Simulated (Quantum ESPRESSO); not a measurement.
# free-standing square Pt monolayer, spacing 2.74 A: which magnetic order is lowest

Does free-standing square Pt monolayer, spacing 2.74 A prefer parallel or opposed moments, or none?

Calculated with Quantum ESPRESSO 7.5; WC; plane waves with GBRV 1.5 PBE potentials, no spin-orbit coupling.

## 1. The starting structure

The cell holds 1 atom: 1 Pt. Its edges and angles: a = 2.740 Å, b = 2.740 Å, c = 14.000 Å, α = 90.0°, β = 90.0°, γ = 90.0°. model lattice. Vacuum lies along c.

## 2. Run 1 (ferro +)

The signs are those of the starting moments on the seeded atoms, the atoms that are given a moment.

File pw.in:

```
&CONTROL
  calculation = 'scf'
  prefix = 'pwscf'
  outdir = './tmp'
  pseudo_dir = './pseudo'
  disk_io = 'nowf'
  tprnfor = .true.
  tstress = .true.
/
&SYSTEM
  ibrav = 0
  nat = 1
  ntyp = 1
  ecutwfc = 40
  ecutrho = 280
  nbnd = 14
  input_dft = 'wc'
  occupations = 'smearing'
  smearing = 'fd'
  degauss = 0.00734986
  nspin = 2
  starting_magnetization(1) = 0.0375
/
&ELECTRONS
  conv_thr = 2d-09
  electron_maxstep = 150
  mixing_beta = 0.3
  mixing_mode = 'local-TF'
/
ATOMIC_SPECIES
Pt    195.0840 pt_pbe_v1.4.uspp.F.UPF
CELL_PARAMETERS angstrom
   2.7400000000    0.0000000000    0.0000000000
   0.0000000000    2.7400000000    0.0000000000
   0.0000000000    0.0000000000   14.0000000000
ATOMIC_POSITIONS crystal
Pt      0.0000000000    0.0000000000    0.5000000000
K_POINTS automatic
8 8 1 0 0 0
```

The run is started by

```console
$ OMP_NUM_THREADS=1 mpirun -n 2 pw.x -nk 2 -in pw.in > pw.out
```

Log:

```text
Program PWSCF v.7.5 starts

     IMPORTANT: XC functional enforced from input :
     Exchange-correlation= WC
                           (   1   4  11   4   0   0   0)
     Any further DFT definition will be discarded
     Please, verify this is what you really want

     Message from routine setup:
     using ibrav=0 with symmetry is DISCOURAGED, use correct ibrav instead

     K-points division:     npool     =       2
     Subspace diagonalization in iterative solution of the eigenvalue problem:

     G-vector sticks info
     --------------------
     sticks:   dense  smooth     PW     G-vecs:    dense   smooth      PW
     Sum         593     341    109                56213    24335    4433

     Using Slab Decomposition

     bravais-lattice index     =            0
     lattice parameter (alat)  =       5.1778  a.u.
     unit-cell volume          =     709.2931 (a.u.)^3
     number of atoms/cell      =            1
     number of atomic types    =            1
     number of electrons       =        16.00
     number of Kohn-Sham states=           14
     kinetic-energy cutoff     =      40.0000  Ry
     charge density cutoff     =     280.0000  Ry
     scf convergence threshold =      2.0E-09
     mixing beta               =       0.3000
     number of iterations used =            8  local-TF  mixing
     Exchange-correlation= WC
                           (   1   4  11   4   0   0   0)

     celldm(1)=   5.177850  celldm(2)=   0.000000  celldm(3)=   0.000000
     celldm(4)=   0.000000  celldm(5)=   0.000000  celldm(6)=   0.000000

     crystal axes: (cart. coord. in units of alat)
               a(1) = (   1.000000   0.000000   0.000000 )
               a(2) = (   0.000000   1.000000   0.000000 )
               a(3) = (   0.000000   0.000000   5.109489 )

     reciprocal axes: (cart. coord. in units 2 pi/alat)
               b(1) = (  1.000000  0.000000  0.000000 )
               b(2) = (  0.000000  1.000000  0.000000 )
               b(3) = (  0.000000  0.000000  0.195714 )

     PseudoPot. # 1 for Pt read from file:
     pt_pbe_v1.4.uspp.F.UPF
     Pseudo is Ultrasoft + core correction, Zval = 16.0
     Generated by new atomic code, or converted to UPF format
     Using radial grid of  985 points,  6 beta functions with:
                l(1) =   0
                l(2) =   0
                l(3) =   1
                l(4) =   1
                l(5) =   2
                l(6) =   2
     Q(r) pseudized with  8 coefficients,  rinner =    1.300   1.300   1.300
                                                       1.300   1.300

     atomic species   valence    mass     pseudopotential
     Pt               16.00   195.08400     Pt( 1.00)

     Starting magnetic structure
     atomic species   magnetization
     Pt              0.037

     16 Sym. Ops., with inversion, found

   Cartesian axes

     site n.     atom                  positions (alat units)
         1        Pt     tau(   1) = (   0.0000000   0.0000000   2.5547445  )

     number of k points=    15  Fermi-Dirac smearing, width (Ry)=  0.0073
                       cart. coord. in units 2pi/alat
        k(    1) = (   0.0000000   0.0000000   0.0000000), wk =   0.0156250
        k(    2) = (   0.0000000   0.1250000   0.0000000), wk =   0.0625000
        k(    3) = (   0.0000000   0.2500000   0.0000000), wk =   0.0625000
        k(    4) = (   0.0000000   0.3750000   0.0000000), wk =   0.0625000
        k(    5) = (   0.0000000  -0.5000000   0.0000000), wk =   0.0312500
        [... 10 further k-points ...]

     Dense  grid:    56213 G-vectors     FFT dimensions: (  27,  27, 144)

     Smooth grid:    24335 G-vectors     FFT dimensions: (  24,  24, 108)

     Generating pointlists ...
     new r_m :   0.4125 (alat units)  2.1359 (a.u.) for type    1

     Initial potential from superposition of free atoms

     starting charge      15.5000, renormalised to      16.0000

     negative rho (up, down):  9.441E-02 8.758E-02
     Starting wfcs are   12 randomized atomic wfcs +    2 random wfcs

     Self-consistent Calculation

     iteration #  1     ecut=    40.00 Ry     beta= 0.30
     Davidson diagonalization with overlap
     ethr =  1.00E-02,  avg # of iterations =  8.0

     negative rho (up, down):  9.648E-02 9.138E-02

     total energy              =    -210.55446125 Ry
     estimated scf accuracy    <       1.98468875 Ry

     total magnetization       =     0.29 Bohr mag/cell
     absolute magnetization    =     0.31 Bohr mag/cell

     iteration #  2     ecut=    40.00 Ry     beta= 0.30
     Davidson diagonalization with overlap
     ethr =  1.00E-02,  avg # of iterations =  1.0

     negative rho (up, down):  1.041E-01 9.979E-02

     total energy              =    -210.29599997 Ry
     estimated scf accuracy    <       0.77187905 Ry

     total magnetization       =     0.28 Bohr mag/cell
     absolute magnetization    =     0.31 Bohr mag/cell

     iteration #  3     ecut=    40.00 Ry     beta= 0.30
     Davidson diagonalization with overlap
     ethr =  4.82E-03,  avg # of iterations =  2.0

     negative rho (up, down):  1.047E-01 1.008E-01

     total energy              =    -210.42248032 Ry
     estimated scf accuracy    <       0.01333438 Ry

     total magnetization       =     0.25 Bohr mag/cell
     absolute magnetization    =     0.26 Bohr mag/cell

     [... further iterations left out ...]

     iteration # 15     ecut=    40.00 Ry     beta= 0.30
     Davidson diagonalization with overlap
     ethr =  1.92E-09,  avg # of iterations =  2.0

     negative rho (up, down):  8.430E-02 8.423E-02

     total energy              =    -210.41419442 Ry
     estimated scf accuracy    <       0.00000002 Ry

     total magnetization       =     0.01 Bohr mag/cell
     absolute magnetization    =     0.01 Bohr mag/cell

     iteration # 16     ecut=    40.00 Ry     beta= 0.30
     Davidson diagonalization with overlap
     ethr =  1.36E-10,  avg # of iterations =  1.6

     negative rho (up, down):  8.428E-02 8.426E-02

     total energy              =    -210.41419357 Ry
     estimated scf accuracy    <       0.00000002 Ry

     total magnetization       =     0.01 Bohr mag/cell
     absolute magnetization    =     0.01 Bohr mag/cell

     iteration # 17     ecut=    40.00 Ry     beta= 0.30
     Davidson diagonalization with overlap
     ethr =  1.11E-10,  avg # of iterations =  3.2

     negative rho (up, down):  8.428E-02 8.427E-02

     total energy              =    -210.41419462 Ry
     estimated scf accuracy    <          2.7E-09 Ry

     total magnetization       =     0.00 Bohr mag/cell
     absolute magnetization    =     0.00 Bohr mag/cell

     iteration # 18     ecut=    40.00 Ry     beta= 0.30
     Davidson diagonalization with overlap
     ethr =  1.67E-11,  avg # of iterations =  2.0

     negative rho (up, down):  8.428E-02 8.427E-02

     Magnetic moment per site  (integrated on atomic sphere of radius R)
     atom   1 (R=0.413)  charge= 13.7469  magn=  0.0008

     End of self-consistent calculation

     [... lines left out ...]
     the Fermi energy is    -2.4153 ev

!    total energy              =    -210.41419464 Ry
     estimated scf accuracy    <          8.4E-10 Ry
     smearing contrib. (-TS)   =      -0.00654194 Ry
     internal energy E=F+TS    =    -210.40765271 Ry

     The total energy is F=E-TS. E is the sum of the following terms:
     one-electron contribution =    -452.63555371 Ry
     hartree contribution      =     226.99273804 Ry
     xc contribution           =     -56.47359310 Ry
     ewald contribution        =      71.70875606 Ry

     total magnetization       =     0.00 Bohr mag/cell
     absolute magnetization    =     0.00 Bohr mag/cell

     convergence has been achieved in  18 iterations

     negative rho (up, down):  8.428E-02 8.427E-02

     Forces acting on atoms (cartesian axes, Ry/au):

     atom    1 type  1   force =     0.00000000    0.00000000    0.00000000

     Total force =     0.000000     Total SCF correction =     0.000000

     Computing stress (Cartesian axis) and pressure

     negative rho (up, down):  8.428E-02 8.427E-02
          total   stress  (Ry/bohr**3)                   (kbar)     P=      -49.23
  -0.00049756   0.00000000   0.00000000          -73.19        0.00        0.00
   0.00000000  -0.00049756   0.00000000            0.00      -73.19        0.00
   0.00000000   0.00000000  -0.00000889            0.00        0.00       -1.31

=------------------------------------------------------------------------------=
   JOB DONE.
=------------------------------------------------------------------------------=
```

Wall time 21 s (2 MPI ranks of Intel Xeon Platinum 8488C (Sapphire Rapids), shared host); peak memory 0.22 GiB; 42 s of CPU time.

Spin moment in the atom's sphere by atom:

| atom | spin moment in the atom's sphere (μB) |
| --- | --- |
| Pt1 | 0.0008 |

This step gave:

```yaml
smearing_term_ts: 0.08901 eV
pressure: -4.923 GPa
magnetization: 0 μB
absolute_magnetization: 0 μB
final_state: non-magnetic
```

Valence density in the ca plane at fractional y = 0.000, with atoms of Pt within 0.2 Å of it. It is the smooth field of the valence electrons, not physical close to the nuclei.

Ten steps, logarithmic in the rise over the least value, from '0' (-2.52 × 1e0 e/Å³) to '9' (6.42 × 1e0 e/Å³), each cell a mean:
```
7777777777777777779989877777777777777777
7777777777777777778999877777777777777777
7777777777777777777887777777777777777777
7777777777777777777777777777777777777777
7777777777777777777777777777777777777777
7777777777777777777888777777777777777777
7777777777777777778999877777777777777777
7777777777777777789909877777777777777777
```
Columns run along c (14.0 Å), rows up along a (2.7 Å). Atoms in or near the plane, at fractional coordinates: Pt at (0.50, 0.00).

## 3. Run 2, typed as antiferro q=(0,1/2,0) +−

This order needs a doubled cell of 2 atoms. The wavevector q is in fractions of the reciprocal vectors of the crystal's primitive cell, as the cells of these inputs are built from it; moments change sign between cells as cos(2π q·R).

File pw.in:

```
&CONTROL
  calculation = 'scf'
  prefix = 'pwscf'
  outdir = './tmp'
  pseudo_dir = './pseudo'
  disk_io = 'nowf'
  tprnfor = .true.
  tstress = .true.
/
&SYSTEM
  ibrav = 0
  nat = 2
  ntyp = 2
  ecutwfc = 40
  ecutrho = 280
  nbnd = 23
  input_dft = 'wc'
  occupations = 'smearing'
  smearing = 'fd'
  degauss = 0.00734986
  nspin = 2
  starting_magnetization(1) = 0.0375
  starting_magnetization(2) = -0.0375
/
&ELECTRONS
  conv_thr = 4d-09
  electron_maxstep = 150
  mixing_beta = 0.3
  mixing_mode = 'local-TF'
/
ATOMIC_SPECIES
Pt1   195.0840 pt_pbe_v1.4.uspp.F.UPF
Pt2   195.0840 pt_pbe_v1.4.uspp.F.UPF
CELL_PARAMETERS angstrom
   2.7400000000    0.0000000000    0.0000000000
   0.0000000000    5.4800000000    0.0000000000
   0.0000000000    0.0000000000   14.0000000000
ATOMIC_POSITIONS crystal
Pt1     0.0000000000    0.0000000000    0.5000000000
Pt2     0.0000000000    0.5000000000    0.5000000000
K_POINTS automatic
8 4 1 0 0 0
```

Log:

```text
[banner, memory and clock lines left out]
Program PWSCF v.7.5 starts

     IMPORTANT: XC functional enforced from input :
     Exchange-correlation= WC
                           (   1   4  11   4   0   0   0)
     Any further DFT definition will be discarded
     Please, verify this is what you really want

     Message from routine setup:
     using ibrav=0 with symmetry is DISCOURAGED, use correct ibrav instead

     bravais-lattice index     =            0
     lattice parameter (alat)  =       5.1778  a.u.
     unit-cell volume          =    1418.5863 (a.u.)^3
     number of atoms/cell      =            2
     number of atomic types    =            2
     number of electrons       =        32.00
     number of Kohn-Sham states=           23
     kinetic-energy cutoff     =      40.0000  Ry
     charge density cutoff     =     280.0000  Ry
     scf convergence threshold =      4.0E-09
     mixing beta               =       0.3000
     number of iterations used =            8  local-TF  mixing
     Exchange-correlation= WC
                           (   1   4  11   4   0   0   0)

     celldm(1)=   5.177850  celldm(2)=   0.000000  celldm(3)=   0.000000
     celldm(4)=   0.000000  celldm(5)=   0.000000  celldm(6)=   0.000000

     crystal axes: (cart. coord. in units of alat)
               a(1) = (   1.000000   0.000000   0.000000 )
               a(2) = (   0.000000   2.000000   0.000000 )
               a(3) = (   0.000000   0.000000   5.109489 )

     reciprocal axes: (cart. coord. in units 2 pi/alat)
               b(1) = (  1.000000  0.000000  0.000000 )
               b(2) = (  0.000000  0.500000  0.000000 )
               b(3) = (  0.000000  0.000000  0.195714 )

     PseudoPot. # 1 for Pt read from file:
     pt_pbe_v1.4.uspp.F.UPF
     Pseudo is Ultrasoft + core correction, Zval = 16.0

     PseudoPot. # 2 for Pt read from file:
     pt_pbe_v1.4.uspp.F.UPF
     Pseudo is Ultrasoft + core correction, Zval = 16.0

     atomic species   valence    mass     pseudopotential
     Pt1              16.00   195.08400     Pt( 1.00)
     Pt2              16.00   195.08400     Pt( 1.00)

     Starting magnetic structure
     atomic species   magnetization
     Pt1             0.037
     Pt2            -0.037

      8 Sym. Ops., with inversion, found

   Cartesian axes

     site n.     atom                  positions (alat units)
         1        Pt1    tau(   1) = (   0.0000000   0.0000000   2.5547445  )
         2        Pt2    tau(   2) = (   0.0000000   1.0000000   2.5547445  )

     number of k points=    15  Fermi-Dirac smearing, width (Ry)=  0.0073
                       cart. coord. in units 2pi/alat
        k(    1) = (   0.0000000   0.0000000   0.0000000), wk =   0.0312500
        k(    2) = (   0.0000000   0.1250000   0.0000000), wk =   0.0625000
        k(    3) = (   0.0000000  -0.2500000   0.0000000), wk =   0.0312500
        k(    4) = (   0.1250000   0.0000000   0.0000000), wk =   0.0625000
        k(    5) = (   0.1250000   0.1250000   0.0000000), wk =   0.1250000
        [... 10 further k-points ...]

     Dense  grid:   112285 G-vectors     FFT dimensions: (  27,  60, 144)

     Smooth grid:    48571 G-vectors     FFT dimensions: (  24,  45, 108)

     Generating pointlists ...
     new r_m :   0.4125 (alat units)  2.1359 (a.u.) for type    1
     new r_m :   0.4125 (alat units)  2.1359 (a.u.) for type    2

     Initial potential from superposition of free atoms

     starting charge      31.0000, renormalised to      32.0000

     negative rho (up, down):  1.842E-01 1.842E-01
     Starting wfcs are   24 randomized atomic wfcs

     Self-consistent Calculation

     iteration #  1     ecut=    40.00 Ry     beta= 0.30
     Davidson diagonalization with overlap
     ethr =  1.00E-02,  avg # of iterations =  7.4

     negative rho (up, down):  1.923E-01 1.923E-01

     total energy              =    -421.13349393 Ry
     estimated scf accuracy    <       3.82955649 Ry

     total magnetization       =    -0.00 Bohr mag/cell
     absolute magnetization    =     0.59 Bohr mag/cell

     iteration #  2     ecut=    40.00 Ry     beta= 0.30
     Davidson diagonalization with overlap
     ethr =  1.00E-02,  avg # of iterations =  1.0

     negative rho (up, down):  2.141E-01 2.143E-01

     total energy              =    -420.53087112 Ry
     estimated scf accuracy    <       1.62850759 Ry

     total magnetization       =    -0.00 Bohr mag/cell
     absolute magnetization    =     0.52 Bohr mag/cell

     [... further iterations left out ...]

     iteration # 17     ecut=    40.00 Ry     beta= 0.30
     Davidson diagonalization with overlap
     ethr =  2.33E-10,  avg # of iterations =  2.0

     negative rho (up, down):  1.695E-01 1.695E-01

     total energy              =    -420.82838881 Ry
     estimated scf accuracy    <       0.00000001 Ry

     total magnetization       =     0.00 Bohr mag/cell
     absolute magnetization    =     0.00 Bohr mag/cell

     iteration # 18     ecut=    40.00 Ry     beta= 0.30
     Davidson diagonalization with overlap
     ethr =  3.88E-11,  avg # of iterations =  2.0

     negative rho (up, down):  1.695E-01 1.695E-01

     Magnetic moment per site  (integrated on atomic sphere of radius R)
     atom   1 (R=0.413)  charge= 13.7471  magn= -0.0002
     atom   2 (R=0.413)  charge= 13.7471  magn=  0.0002

     End of self-consistent calculation

     [... lines left out ...]
     the Fermi energy is    -2.4152 ev

!    total energy              =    -420.82838881 Ry
     estimated scf accuracy    <          3.6E-09 Ry
     smearing contrib. (-TS)   =      -0.01308417 Ry
     internal energy E=F+TS    =    -420.81530464 Ry

     The total energy is F=E-TS. E is the sum of the following terms:
     one-electron contribution =    -905.27069357 Ry
     hartree contribution      =     453.98502680 Ry
     xc contribution           =    -112.94714999 Ry
     ewald contribution        =     143.41751212 Ry

     total magnetization       =     0.00 Bohr mag/cell
     absolute magnetization    =     0.00 Bohr mag/cell

     convergence has been achieved in  18 iterations

     negative rho (up, down):  1.695E-01 1.695E-01

     Forces acting on atoms (cartesian axes, Ry/au):

     atom    1 type  1   force =     0.00000000    0.00000000    0.00000000
     atom    2 type  2   force =     0.00000000    0.00000000    0.00000000

     Total force =     0.000000     Total SCF correction =     0.000000

     Computing stress (Cartesian axis) and pressure

     negative rho (up, down):  1.695E-01 1.695E-01
          total   stress  (Ry/bohr**3)                   (kbar)     P=      -49.25
  -0.00049768   0.00000000   0.00000000          -73.21        0.00        0.00
   0.00000000  -0.00049775   0.00000000            0.00      -73.22        0.00
   0.00000000   0.00000000  -0.00000905            0.00        0.00       -1.33
```

It took 69 s on 2 MPI ranks; peak memory 0.63 GiB; 2.3 min of CPU time.

Spin moment in the atom's sphere by atom:

| atom | spin moment in the atom's sphere (μB) |
| --- | --- |
| Pt1 | -0.0002 |
| Pt2 | 0.0002 |

This step gave:

```yaml
smearing_term_ts: 0.1780 eV
pressure: -4.926 GPa
magnetization: 0 μB
absolute_magnetization: 0 μB
final_state: non-magnetic
```

Valence density in the cb plane at fractional x = 0.000, with atoms of Pt within 0.2 Å of it. It is the smooth field of the valence electrons, not physical close to the nuclei.

Values in units of 1e0 e/Å³, 8 rows by 16 columns, each cell a mean:
```
0.0 0.0 0.0 0.0 0.0 0.0 0.2 3.3 3.8 0.4 0.0 0.0 0.0 0.0 0.0 0.0
0.0 0.0 0.0 0.0 0.0 0.0 0.1 0.5 0.6 0.1 0.0 0.0 0.0 0.0 0.0 0.0
0.0 0.0 0.0 0.0 0.0 0.0 0.1 0.8 1.1 0.2 0.0 0.0 0.0 0.0 0.0 0.0
0.0 0.0 0.0 0.0 0.0 0.0 0.2 3.7 3.3 0.5 0.0 0.0 0.0 0.0 0.0 0.0
0.0 0.0 0.0 0.0 0.0 0.0 0.2 3.3 3.8 0.4 0.0 0.0 0.0 0.0 0.0 0.0
0.0 0.0 0.0 0.0 0.0 0.0 0.1 0.5 0.6 0.1 0.0 0.0 0.0 0.0 0.0 0.0
0.0 0.0 0.0 0.0 0.0 0.0 0.1 0.8 1.1 0.2 0.0 0.0 0.0 0.0 0.0 0.0
0.0 0.0 0.0 0.0 0.0 0.0 0.2 3.7 3.3 0.5 0.0 0.0 0.0 0.0 0.0 0.0
```
Columns run along c (14.0 Å), rows up along b (5.5 Å). Atoms in or near the plane, at fractional coordinates: Pt at (0.50, 0.00), Pt at (0.50, 0.50).

(Part 1 of 2 ends here.)

[Logs and program files are shortened in this print: banners, set-up blocks, solver, clock and traceback lines can be left out without a mark of their own.]

[Logs are printed without paths, hosts, clocks, repeated set-up lines and the standing remarks that a program may print on its own settings, such as how far it seeks lower states.]

[Hosts, paths, dates, database ids (printed as entryN), source tags and the programs' standing remarks are cut or masked in the printed files.]

[Where a cell is said to come from a database of computed structures, the database is the Materials Project.]
